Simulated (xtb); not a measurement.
C2H3O2 (SMILES O=CC=[OH+]), charge +1, singlet, from a rough starting geometry; GFN2-xTB (xtb).

xtb was given this input:
```
$ xtb mol.xyz --gfn 2 --chrg 1 --opt vtight --json

# file mol.xyz
7

C     -0.30348059     0.60007888     0.01724708
C     -0.24180566    -0.89603810    -0.00670259
O      0.77729722     1.26189069     0.00488146
H     -1.26132621     1.08346016    -0.03642766
O     -1.32007930    -1.57297395    -0.03708874
H      0.69448307    -1.36935027    -0.05194722
H      1.62253629     0.83961146     0.26484586
```

It wrote (shortened):

```
   ID    Z sym.   atoms
    1    6 C      1, 2
    2    8 O      3, 5
    3    1 H      4, 6, 7

           -------------------------------------------------
          |                Calculation Setup                |
           -------------------------------------------------

           -------------------------------------------------
          |                 G F N 2 - x T B                 |
           -------------------------------------------------

          ...................................................
          :                      SETUP                      :
          :.................................................:
          :  # basis functions                  19          :
          :  # atomic orbitals                  19          :
          :  # shells                           11          :
          :  # electrons                        22          :
          :  max. iterations                   250          :
          :  Hamiltonian                  GFN2-xTB          :
          :  restarted?                      false          :
          :  GBSA solvation                  false          :
          :  PC potential                    false          :
          :  electronic temp.          300.0000000     K    :
          :  accuracy                    1.0000000          :
          :  -> integral cutoff          0.2500000E+02      :
          :  -> integral neglect         0.1000000E-07      :
          :  -> SCF convergence          0.1000000E-05 Eh   :
          :  -> wf. convergence          0.1000000E-03 e    :
          :  Broyden damping             0.4000000          :
          :  net charge                          1          :
          :  unpaired electrons                  0          :
          ...................................................

 iter      E             dE          RMSdq      gap      omega  full diag
   1    -13.4383466 -0.134383E+02  0.666E+00    1.82       0.0  T
   2    -13.4611962 -0.228496E-01  0.394E+00    0.85       1.0  T
   3    -13.4563046  0.489168E-02  0.206E+00    1.03       1.0  T
   4    -13.4631716 -0.686707E-02  0.462E-01    0.78       1.0  T
   5    -13.4643676 -0.119597E-02  0.116E-01    0.90       1.0  T
   6    -13.4643903 -0.227249E-04  0.585E-02    0.88       1.0  T
   7    -13.4643959 -0.560919E-05  0.138E-02    0.89       2.7  T
   8    -13.4643963 -0.375993E-06  0.744E-03    0.89       5.1  T
   9    -13.4643965 -0.149039E-06  0.138E-03    0.89      27.4  T
  10    -13.4643965 -0.408492E-08  0.425E-04    0.89      88.9  T
  11    -13.4643965 -0.485805E-09  0.123E-04    0.89     306.7  T

   *** convergence criteria satisfied after 11 iterations ***

         :::::::::::::::::::::::::::::::::::::::::::::::::::::
         ::                     SUMMARY                     ::
         :::::::::::::::::::::::::::::::::::::::::::::::::::::
         :: total energy             -13.347324060451 Eh    ::
         :: gradient norm              0.171977307751 Eh/a0 ::
         :: HOMO-LUMO gap              0.890750634505 eV    ::
         ::.................................................::
         :: SCC energy               -13.464396226313 Eh    ::
         :: -> isotropic ES            0.153282875653 Eh    ::
         :: -> anisotropic ES         -0.010243068388 Eh    ::
         :: -> anisotropic XC          0.003848423273 Eh    ::
         :: -> dispersion             -0.001955268794 Eh    ::
         :: repulsion energy           0.117072165862 Eh    ::
         :: add. restraining           0.000000000000 Eh    ::
         :: total charge               1.000000000000 e     ::
         :::::::::::::::::::::::::::::::::::::::::::::::::::::

      -----------------------------------------------------------
     |                   =====================                   |
     |                        A N C O P T                        |
     |                   =====================                   |
[...]
 * total energy  :   -13.3629280 Eh     change       -0.2393859E-06 Eh
 * total energy  :   -13.3629283 Eh     change       -0.2865453E-06 Eh
 * total energy  :   -13.3629287 Eh     change       -0.3859294E-06 Eh
 * total energy  :   -13.3629290 Eh     change       -0.3501347E-06 Eh
 * total energy  :   -13.3629295 Eh     change       -0.4564809E-06 Eh
 * total energy  :   -13.3629298 Eh     change       -0.3147720E-06 Eh
 * total energy  :   -13.3629300 Eh     change       -0.2164066E-06 Eh
 * total energy  :   -13.3629302 Eh     change       -0.1681586E-06 Eh
 * total energy  :   -13.3629304 Eh     change       -0.1752746E-06 Eh
 * total energy  :   -13.3629305 Eh     change       -0.1323837E-06 Eh
 * total energy  :   -13.3629306 Eh     change       -0.1126458E-06 Eh
 * total energy  :   -13.3629306 Eh     change       -0.8957137E-09 Eh
   *** GEOMETRY OPTIMIZATION CONVERGED AFTER 22 ITERATIONS ***
         :: total energy             -13.362930615494 Eh    ::
[...]

         #    Occupation            Energy/Eh            Energy/eV
      -------------------------------------------------------------
         1        2.0000           -1.0598858             -28.8410
         2        2.0000           -0.9774336             -26.5973
         3        2.0000           -0.9662944             -26.2942
         4        2.0000           -0.9277371             -25.2450
         5        2.0000           -0.8796664             -23.9369
         6        2.0000           -0.8614912             -23.4424
         7        2.0000           -0.8420895             -22.9144
         8        2.0000           -0.7909688             -21.5234
         9        2.0000           -0.7765525             -21.1311
        10        2.0000           -0.7657925             -20.8383
        11        2.0000           -0.6607552             -17.9801 (HOMO)
        12                         -0.6229681             -16.9518 (LUMO)
        13                         -0.4805596             -13.0767
        14                         -0.2340746              -6.3695
        15                         -0.2088331              -5.6826
        16                         -0.0605461              -1.6475
        17                         -0.0418711              -1.1394
        18                          0.2083095               5.6684
        19                          0.4317740              11.7492
      -------------------------------------------------------------
                  HL-Gap            0.0377871 Eh            1.0282 eV
             Fermi-level           -0.6418616 Eh          -17.4659 eV

     #   Z          covCN         q      C6AA      α(0)
     1   6 C        2.754     0.198    23.770     7.984
     2   6 C        2.753     0.191    23.920     8.009
     3   8 O        1.656    -0.050    15.162     5.256
     4   1 H        0.923     0.227     0.970     1.540
     5   8 O        0.857    -0.107    16.620     5.466
     6   1 H        0.923     0.122     1.594     1.975
     7   1 H        0.800     0.419     0.452     1.057

 Mol. C6AA /au·bohr⁶  :        423.485879
 Mol. C8AA /au·bohr⁸  :       9628.313860
 Mol. α(0) /au        :         31.286389

Wiberg/Mayer (AO) data.
largest (>0.10) Wiberg bond orders for each atom

 ---------------------------------------------------------------------------
     #   Z sym  total        # sym  WBO       # sym  WBO       # sym  WBO
 ---------------------------------------------------------------------------
     1   6 C    3.723 --     3 O    1.755     2 C    0.961     4 H    0.898
     2   6 C    3.916 --     5 O    2.002     1 C    0.961     6 H    0.914
     3   8 O    2.634 --     1 C    1.755     7 H    0.781
     4   1 H    0.948 --     1 C    0.898
     5   8 O    2.208 --     2 C    2.002
     6   1 H    0.985 --     2 C    0.914
     7   1 H    0.825 --     3 O    0.781
 ---------------------------------------------------------------------------

Topologies differ in total number of bonds
Writing topology from bond orders to xtbtopo.mol

molecular dipole:
                 x           y           z       tot (Debye)
 q only:        0.919       0.903       0.119
   full:        1.214       0.927       0.136       3.898
molecular quadrupole (traceless):
                xx          xy          yy          xz          yz          zz
 q only:        3.485      -0.357       0.234       0.544       0.158      -3.720
  q+dip:        4.577      -2.430      -0.869       0.591       0.017      -3.708
   full:        3.332      -2.125      -1.717       0.401      -0.034      -1.615

optimized geometry written to: xtbopt.xyz

           -------------------------------------------------
          | TOTAL ENERGY              -13.362930615494 Eh   |
          | GRADIENT NORM               0.000054236984 Eh/α |
          | HOMO-LUMO GAP               1.028240108518 eV   |
           -------------------------------------------------

normal termination of xtb
```
